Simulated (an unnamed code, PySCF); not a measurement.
System: C2H2 (charge 0, singlet). SMILES: [C]=C
Geometry: optimised at B3LYP-D3(BJ)/def2-TZVP (unnamed code).

Wanted: atomisation energy (electronic, to ground-state atoms), in eV. Correlated levels leave the core frozen unless marked. UHF or UKS for open shells. Spin-orbit coupling is left out. Non-relativistic. The coupled-cluster limit lacks core correlation, which all-electron functionals hold. CBS marks a two-point X^-3 extrapolation of the correlation energy; Hartree-Fock from the larger set.

```json
[
 {"level": "HF/def2-QZVPP", "program": "unnamed code", "atomisation energy (eV)": "11.22", "minus last row": "-4.31"},
 {"level": "HF-D4/def2-TZVPD", "program": "PySCF + dftd4", "atomisation energy (eV)": "11.33", "minus last row": "-4.20"},
 {"level": "PBE/def2-TZVPD", "program": "unnamed code", "atomisation energy (eV)": "16.01", "minus last row": "0.48"},
 {"level": "PBE-D4/def2-TZVPD", "program": "unnamed code + dftd4", "atomisation energy (eV)": "16.04", "minus last row": "0.51"},
 {"level": "PBE0/6-31G*", "program": "unnamed code", "atomisation energy (eV)": "15.46", "minus last row": "-0.07"},
 {"level": "PBE0-D3(BJ)/def2-TZVP", "program": "unnamed code + dftd3", "atomisation energy (eV)": "15.62", "minus last row": "0.09"},
 {"level": "wB97X/def2-TZVPD", "program": "unnamed code", "atomisation energy (eV)": "15.52", "minus last row": "-0.01"},
 {"level": "B2PLYP-D3(BJ)/def2-TZVPD", "program": "unnamed code + dftd3", "atomisation energy (eV)": "15.45", "minus last row": "-0.08"},
 {"level": "B2PLYP/def2-TZVPD", "program": "unnamed code", "atomisation energy (eV)": "15.42", "minus last row": "-0.11"},
 {"level": "RI-MP2/def2-QZVPPD", "program": "unnamed code", "atomisation energy (eV)": "15.49", "minus last row": "-0.04"},
 {"level": "SCS-MP2/aug-cc-pVDZ", "program": "unnamed code", "atomisation energy (eV)": "14.46", "minus last row": "-1.07"},
 {"level": "CCSD/STO-3G", "program": "unnamed code", "atomisation energy (eV)": "15.04", "minus last row": "-0.49"},
 {"level": "CCSD/cc-pVTZ", "program": "unnamed code", "atomisation energy (eV)": "14.85", "minus last row": "-0.68"},
 {"level": "CCSDT(Q)/cc-pVDZ", "program": "unnamed code", "atomisation energy (eV)": "14.28", "minus last row": "-1.25"},
 {"level": "CCSD(T)/CBS(aug-cc-pVTZ,aug-cc-pVQZ)", "program": "unnamed code", "atomisation energy (eV)": "15.53", "minus last row": "0.00"}
]
```

The Hartree-Fock reference is unstable (checked in the largest basis), which strains HF and MP2.
